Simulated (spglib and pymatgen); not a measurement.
**LiFeF4: one structure**

This cell was written in a non-standard basis with a shifted origin.

```cif
data_F8Fe2Li2
_chemical_formula_sum 'F8 Fe2 Li2'
_space_group_name_H-M_alt 'P 1'
_space_group_IT_number 1
_cell_length_a 11.68691
_cell_length_b 5.38142
_cell_length_c 8.52847
_cell_angle_alpha 48.217
_cell_angle_beta 135.865
_cell_angle_gamma 92.955
loop_
_space_group_symop_operation_xyz
  'x, y, z'
loop_
_atom_site_label
_atom_site_type_symbol
_atom_site_fract_x
_atom_site_fract_y
_atom_site_fract_z
_atom_site_occupancy
F1 F 0.59822 0.62369 0.69275 1
F2 F 0.78758 0.13693 0.69275 1
F3 F 0.91115 0.58159 0.54947 1
F4 F 0.33137 0.46559 0.54947 1
F5 F 0.33184 0.65645 0.15999 1
F6 F 0.20827 0.21179 0.30327 1
F7 F 0.78805 0.32779 0.30327 1
F8 F 0.52120 0.16969 0.15999 1
Fe1 Fe 0.05971 0.89669 0.92637 1
Fe2 Fe 0.55971 0.39669 0.92637 1
Li1 Li 0.56780 0.63051 0.44255 1
Li2 Li 0.55162 0.16287 0.41019 1
```

Problem. What is the symmetry of this crystal? Give space group, standard cell and sites.

Solution. Monoclinic, point group 2/m, Pearson symbol mS24; the primitive cell holds 12 atoms. Sites, in one of the equivalent choices of origin:

Space group C2/c (No. 15); a = 11.687 Å, b = 5.055 Å, c = 5.381 Å, α = γ = 90.00°, β = 92.95°

| atom | site | symmetry | x | y | z |
|---|---|---|---|---|---|
| Li | 4e | 2 | 0.0000 | 0.0081 | 0.7500 |
| Fe | 4d | -1 | 0.2500 | 0.2500 | 0.5000 |
| F | 8f | 1 | 0.0947 | 0.1332 | 0.5066 |
| F | 8f | 1 | 0.2101 | 0.4385 | 0.1920 |

Coordinates from mp-776264 of the Materials Project (computed, not measured). (spglib and pymatgen; tolerance 0.01 Å.)
